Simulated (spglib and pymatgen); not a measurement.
Simulated powder pattern, Cu Kα, λ = 1.54184 Å (kinematic, ideal powder, no thermal factors, no anomalous dispersion; the 14 strongest lines at most, above 1 %, up to 2θ = 90°):

```tsv
2θ (°)	I/Imax (%)
13.04	42
21.57	93
26.26	52
28.73	67
29.60	36
30.85	100
34.38	76
34.60	56
34.75	33
39.64	28
43.64	36
43.77	50
43.95	43
44.75	37
```

Pick the candidate that matches the pattern.
A. Ba2Gd(CuO2)4, Cmmm (No. 65), a = 3.9148 Å, b = 27.3971 Å, c = 3.8996 Å, α = β = γ = 90.00°
B. BaGdCuSe3, Cmcm (No. 63), a = 4.2156 Å, b = 14.1279 Å, c = 10.7726 Å, α = β = γ = 90.00°
C. BaGdCuS3, Cmcm (No. 63), a = 4.0507 Å, b = 13.5768 Å, c = 10.3702 Å, α = β = γ = 90.00°
D. RbGd2CuS4, Cmcm (No. 63), a = 4.0225 Å, b = 13.9123 Å, c = 13.8611 Å, α = β = γ = 90.00°

C, BaGdCuS3, Cmcm (No. 63), a = 4.0507 Å, b = 13.5768 Å, c = 10.3702 Å, α = β = γ = 90.00°

Other candidates: BaGdCuSe3, DFT-relaxed, Materials Project mp-20157; RbGd2CuS4, DFT-relaxed, Materials Project mp-12322; Ba2Gd(CuO2)4, DFT-relaxed, Materials Project mp-1214720.

The structure is the DFT-relaxed one (GGA, GGA+U or r2SCAN) of Materials Project entry mp-1102297. (spglib and pymatgen; tolerance 0.01 Å.)
